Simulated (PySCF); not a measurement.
Gas-phase reaction: CF4 + C → C2F4

Computed with PySCF (xtb for GFN2) and rigid-rotor harmonic-oscillator thermochemistry at 1 bar. Table values come from the NASA 1993 polynomials. After a fit of one offset per element over all species, the range-separated, M06-2X, PBE0/def2-QZVP and CCSD(T)/def2-TZVPP enthalpies, where run, lie to one side of the table for C2F4 (-34 kJ/mol): a fault of the table's entry, another state or a shared error of the levels is possible; this was not checked at source. † marks an energy on the PBE0/def2-TZVP geometry and frequencies; other levels use their own. CCSD(T) freezes the core. Open shells (unrestricted): C (multiplicity 3, electronic degeneracy 9); the rest are closed-shell singlets. GFN2 has no spin-polarisation term. Spin-orbit splitting is ignored; it lowers the true energy and changes the entropy of C. CCSD(T) isn't extrapolated to the basis-set limit; its ΔH°(298 K) is -413.2 kJ in def2-SVP and -429.5 kJ in def2-TZVPP. The harmonic model lacks anharmonicity and excited electronic states, which grow with temperature; levels with a mode under 35 cm⁻¹ are left out. The table's entry may be an old estimate for C2F4 (not checked at source).

```json
[
 {"level": "table", "ΔH°(298 K), kJ": "-442.1", "minus table": "-", "ΔG°(2000 K), kJ": "-202.7"},
 {"level": "BLYP/def2-TZVP†", "ΔH°(298 K), kJ": "-490.0", "minus table": "-47.9", "ΔG°(2000 K), kJ": "-245.6"},
 {"level": "CCSD(T)/def2-SVP†", "ΔH°(298 K), kJ": "-413.2", "minus table": "28.9", "ΔG°(2000 K), kJ": "-168.8"},
 {"level": "GFN2-xTB", "ΔH°(298 K), kJ": "-739.9", "minus table": "-297.8", "ΔG°(2000 K), kJ": "-502.0"},
 {"level": "HF/def2-TZVP†", "ΔH°(298 K), kJ": "-247.6", "minus table": "194.5", "ΔG°(2000 K), kJ": "-3.2"},
 {"level": "PBE/def2-SVP", "ΔH°(298 K), kJ": "-524.4", "minus table": "-82.3", "ΔG°(2000 K), kJ": "-285.1"},
 {"level": "PBE/def2-TZVP†", "ΔH°(298 K), kJ": "-522.0", "minus table": "-79.9", "ΔG°(2000 K), kJ": "-277.6"},
 {"level": "PBE0/def2-TZVP", "ΔH°(298 K), kJ": "-482.8", "minus table": "-40.7", "ΔG°(2000 K), kJ": "-238.4"},
 {"level": "LDA/def2-TZVP†", "ΔH°(298 K), kJ": "-600.5", "minus table": "-158.4", "ΔG°(2000 K), kJ": "-356.1"}
]
```
